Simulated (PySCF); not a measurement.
Gas-phase reaction: 4 Al + 3 AlH2Cl → AlCl3 + 6 AlH

Computed with PySCF and rigid-rotor harmonic-oscillator thermochemistry at 1 bar. † marks an energy on the PBE0/def2-TZVP geometry and frequencies. CCSD(T) freezes the core. Open shells (unrestricted): Al (multiplicity 2, electronic degeneracy 6); the rest are closed-shell singlets. Spin-orbit splitting is ignored; it lowers the true energy and changes the entropy of Al. B3LYP is the form with VWN-RPA correlation. AlH2Cl: computed as isolated molecules; such fragments, hydroxides, amides, oligomers or adducts are transient or little studied in the gas. CCSD(T) isn't extrapolated to the basis-set limit; its ΔH°(298 K) is -61.7 kJ in def2-SVP and -66.7 kJ in def2-TZVPP. The harmonic model lacks anharmonicity and excited electronic states, which grow with temperature; levels with a mode under 35 cm⁻¹ are left out.

ΔH° and ΔS° at 298 K: B3LYP/def2-TZVP† -57 kJ, 21 J/K; BLYP/def2-TZVP† -70 kJ, 21 J/K; CCSD(T)/def2-TZVPP† -67 kJ, 21 J/K.

Question: With the heat capacities included, give log10 K (1 bar) at 500, 600, 800, 1600, 1800 K from B3LYP/def2-TZVP†, BLYP/def2-TZVP†, CCSD(T)/def2-TZVPP†.

Answer: 
| T (K) | B3LYP/def2-TZVP† | BLYP/def2-TZVP† | CCSD(T)/def2-TZVPP† |
|---|---|---|---|
| 500 | 7.1 | 8.4 | 8.1 |
| 600 | 6.1 | 7.2 | 7.0 |
| 800 | 4.9 | 5.7 | 5.5 |
| 1600 | 2.8 | 3.2 | 3.1 |
| 1800 | 2.5 | 2.9 | 2.8 |
